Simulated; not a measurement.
Species: Au3 (charge 0, doublet). The spin state was set by rule; other spins were not relaxed. 
Geometry from a B3LYP-D3(BJ)/def2-TZVP optimisation:
```xyz
3

Au     0.1339     0.0047    -1.6826
Au     1.2466     0.0010     0.7114
Au    -1.3805    -0.0058     0.9712
```
Charge 0, spin multiplicity 2.

Dipole moments at this geometry, in debye (magnitudes).

```
level               program  dipole (D)
------------------  -------  ----------
r2SCAN/def2-TZVPD   unnamed        0.87
BHLYP/def2-TZVPD    unnamed        0.85
r2SCAN0/def2-TZVPD  unnamed        0.88
HSE06/def2-TZVPD    unnamed        0.84
CCSD(T)/def2-SVPD   unnamed        0.95
```
